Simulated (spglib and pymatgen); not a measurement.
Space group P2₁/c (No. 14); a = 7.0879 Å, b = 10.3080 Å, c = 5.4358 Å, α = γ = 90.00°, β = 98.37°

```
atom  site  symmetry       x       y       z
----  ----  --------  ------  ------  ------
Mg      4e         1  0.0150  0.1421  0.1177
Al      4e         1  0.3593  0.3255  0.0585
P       4e         1  0.7813  0.4015  0.0683
O       4e         1  0.1107  0.9542  0.1875
O       4e         1  0.0860  0.6853  0.0587
O       4e         1  0.2836  0.4852  0.1063
O       4e         1  0.2684  0.2188  0.2565
O       4e         1  0.6079  0.3239  0.1188
```

Primitive lattice vectors (Å):
```
 7.0879   0.0000   0.0000
 0.0000  10.3080   0.0000
-0.7915   0.0000   5.3778
```

Q: Give the reciprocal lattice vectors (with 2π) and the volume of the Brillouin zone.

A: rows in 1/Å:
```
0.8865  0.0000  0.1305
0.0000  0.6095  0.0000
0.0000  0.0000  1.1683
```

Zone volume 0.6313 Å⁻³.

Q: How many irreducible k-points remain of a Γ-centred 4×4×4 mesh, with time reversal?

A: 30 of 64.

Structure: Materials Project mp-6596, relaxed with DFT. By spglib and pymatgen, symprec 0.01 Å.
